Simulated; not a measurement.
Consider the reaction energy. Reaction: 6 CoO (R-3m) + O2 (gas) → 2 Co3O4 (Fd-3m). Negative: the products are lower in energy.

Co3O4 (Fd-3m), 14 atoms in the cell; spin state with PBE: moments up on 1 and down on 1 atoms, net moment 0.0 μB a cell, k-point mesh 8×8×8 on the run's own vectors.
```
CELL_PARAMETERS angstrom
      0.00000     4.04776     4.04776
      4.04776     0.00000     4.04776
      4.04776     4.04776     0.00000
ATOMIC_POSITIONS crystal
  Co 0.62500 0.12500 0.12500
  Co 0.12500 0.12500 0.62500
  Co 0.12500 0.12500 0.12500
  Co 0.12500 0.62500 0.12500
  Co 0.75000 0.75000 0.75000
  Co 0.50000 0.50000 0.50000
  O  0.36224 0.36224 0.36224
  O  0.88776 0.33671 0.88776
  O  0.91329 0.36224 0.36224
  O  0.88776 0.88776 0.33671
  O  0.36224 0.91329 0.36224
  O  0.88776 0.88776 0.88776
  O  0.36224 0.36224 0.91329
  O  0.33671 0.88776 0.88776
```
Directions of the spins with PBE, in the order of the atoms (0 for none): 0 0 0 0 + - 0 0 0 0 0 0 0 0.

CoO (R-3m), 4 atoms in the cell; metallic (partly filled levels) with PBE; spin state with PBE: moments up on 1 and down on 1 atoms, net moment 0.0 μB a cell, k-point mesh 14×14×14 on the run's own vectors.
```yaml
crystal:
  lattice:
    - [-1.41346, 2.44819, 0.00000]
    - [-2.82693, 0.00000, 0.00000]
    - [-1.41346, 0.81606, 5.33780]
  atoms:
    - { symbol: Co, position: [0.00000, 0.00000, 0.00000] }
    - { symbol: O, position: [0.75000, 0.75000, 0.75000] }
    - { symbol: Co, position: [0.50000, 0.50000, 0.50000] }
    - { symbol: O, position: [0.25000, 0.25000, 0.25000] }
```
Directions of the spins with PBE, in the order of the atoms (0 for none): + 0 - 0.

An isolated O2 molecule (triplet) in a box of 11 × 11 × 13 Å.

Plane-wave PAW calculations with the program, its default PAW set, cutoff 420 eV. The structures are at rest with PBE; other levels are single points on them. HSE06 runs on coarser k-point meshes, mended by the PBE difference between the two meshes. Neutral cells; Fermi-Dirac smearing of at most 0.05 eV in the solids, energies taken to zero width. The lattices are those relaxed with PBE, so at other levels the solids can be strained, which adds to the spread. A dispersion term (D3(BJ), or D4 for r2SCAN) was computed beside these levels and is taken off wherever the name lacks it. The PAW files were made for PBE and serve at the other functionals too. Space groups of crystals are read within 0.01 Å. Nuclei at rest; no vibrational terms. The structures are the rest points that the relaxations reached, not proven lowest. The d electrons get no Hubbard U. Spin states are those reached from the starting moments, not proven ground states. The state moves with the level: CoO (R-3m) is free of partly filled levels with HSE06 but metallic or partly filled with PBE.

Estimate the value that HSE06 returns for this input.

-3.98 eV, for 6 CoO (R-3m) + O2 (gas) → 2 Co3O4 (Fd-3m).

List the value at the remaining levels and say how far they part.


```
Functional  value (eV)  less HSE06
----------  ----------  ----------
PBE              -7.02       -3.04
```

The levels shown span 3.04 eV, from PBE (-7.02) to HSE06 (-3.98).
